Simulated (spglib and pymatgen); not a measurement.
Space group P-1 (No. 2); a = 8.916 Å, b = 9.078 Å, c = 13.942 Å, α = 96.16°, β = 102.52°, γ = 113.24°

```json
[
 {"atom": "Ag", "site": "2i", "symmetry": "1", "x": "0.0388", "y": "0.2686", "z": "0.7742"},
 {"atom": "Mo", "site": "2i", "symmetry": "1", "x": "0.3148", "y": "0.3825", "z": "0.5422"},
 {"atom": "Mo", "site": "2i", "symmetry": "1", "x": "0.3622", "y": "0.5482", "z": "0.4019"},
 {"atom": "Mo", "site": "2i", "symmetry": "1", "x": "0.2983", "y": "0.0019", "z": "0.9349"},
 {"atom": "Mo", "site": "2i", "symmetry": "1", "x": "0.6048", "y": "0.2253", "z": "0.0246"},
 {"atom": "Mo", "site": "2i", "symmetry": "1", "x": "0.4583", "y": "0.3132", "z": "0.4117"},
 {"atom": "Mo", "site": "2i", "symmetry": "1", "x": "0.4461", "y": "0.0126", "z": "0.1199"},
 {"atom": "Cl", "site": "2i", "symmetry": "1", "x": "0.0667", "y": "0.2195", "z": "0.5954"},
 {"atom": "Cl", "site": "2i", "symmetry": "1", "x": "0.2325", "y": "0.6143", "z": "0.5314"},
 {"atom": "Cl", "site": "2i", "symmetry": "1", "x": "0.7444", "y": "0.5244", "z": "0.0617"},
 {"atom": "Cl", "site": "2i", "symmetry": "1", "x": "0.1569", "y": "0.7959", "z": "0.0290"},
 {"atom": "Cl", "site": "2i", "symmetry": "1", "x": "0.4154", "y": "0.1630", "z": "0.5494"},
 {"atom": "Cl", "site": "2i", "symmetry": "1", "x": "0.5100", "y": "0.4812", "z": "0.2833"},
 {"atom": "Cl", "site": "2i", "symmetry": "1", "x": "0.3523", "y": "0.2229", "z": "0.0737"},
 {"atom": "Cl", "site": "2i", "symmetry": "1", "x": "0.5397", "y": "0.7948", "z": "0.1536"},
 {"atom": "Cl", "site": "2i", "symmetry": "1", "x": "0.3878", "y": "0.0474", "z": "0.2910"},
 {"atom": "Cl", "site": "2i", "symmetry": "1", "x": "0.7422", "y": "0.2254", "z": "0.2001"},
 {"atom": "Cl", "site": "2i", "symmetry": "1", "x": "0.0345", "y": "0.0129", "z": "0.8506"},
 {"atom": "Cl", "site": "2i", "symmetry": "1", "x": "0.1532", "y": "0.2562", "z": "0.3649"},
 {"atom": "Cl", "site": "2i", "symmetry": "1", "x": "0.1787", "y": "0.5982", "z": "0.2642"}
]
```

Primitive lattice vectors (Å):
```
 8.9158   0.0000   0.0000
-3.5822   8.3415   0.0000
-3.0233  -2.9257  13.2917
```

Compute the reciprocal basis b1, b2, b3 (a_i·b_j = 2π δ_ij).

rows in 1/Å:
```
0.7047  0.3026  0.2269
0.0000  0.7532  0.1658
0.0000  0.0000  0.4727
```

Zone volume 0.2509 Å⁻³.

How many irreducible k-points remain of a Γ-centred 3×3×2 mesh, with time reversal?

10 of 18.

Structure: Materials Project mp-1214988, relaxed with DFT. Worked out with spglib and pymatgen to 0.01 Å.
